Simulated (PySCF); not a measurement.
Gas-phase reaction: 2 ethylsilane = 2 SiH4 + C4H8 (cyclic)

Method: PySCF energies (xtb for GFN2) plus ideal-gas RRHO corrections (1 bar). † marks an energy on the PBE0/def2-TZVP geometry and frequencies; other levels use their own. MP2 and CCSD(T) freeze the core. 6-31G* has spherical d functions here. All species are closed-shell singlets. B3LYP is the form with VWN-RPA correlation. MP2 isn't extrapolated to the basis-set limit; its ΔH°(298 K) is 144.4 kJ in def2-SVP and 158.2 kJ in def2-TZVPP. CCSD(T) isn't extrapolated to the basis-set limit. The harmonic model lacks anharmonicity and excited electronic states, which grow with temperature; levels with a mode under 35 cm⁻¹ are left out. Internal rotation in ethylsilane is treated as a harmonic vibration of one conformer, which makes the entropy rough.

| level | ΔE electronic, kJ | ΔH°(298 K), kJ | ΔS°(298 K), J/K | ΔG°(1000 K), kJ |
|---|---|---|---|---|
| B3LYP/6-31G* | 160 | 142 | 77 | 72 |
| BLYP/def2-TZVP† | 160 | 144 | 76 | 75 |
| CCSD(T)/def2-SVP† | 154 | 138 | 76 | 69 |
| GFN2-xTB | 27 | 10 | 81 | -65 |
| HF/6-31G* | 154 | 137 | 79 | 66 |
| MP2/def2-SVP† | 161 | 144 | 76 | 76 |
| MP2/def2-TZVPP† | 174 | 158 | 76 | 90 |
| PBE0/def2-SVP† | 165 | 149 | 76 | 81 |
| PBE0/def2-TZVP | 172 | 156 | 76 | 87 |
| LDA/def2-TZVP† | 184 | 168 | 76 | 100 |
ΔH° is lowest at GFN2-xTB and highest at LDA/def2-TZVP†. No reference value is set beside these.
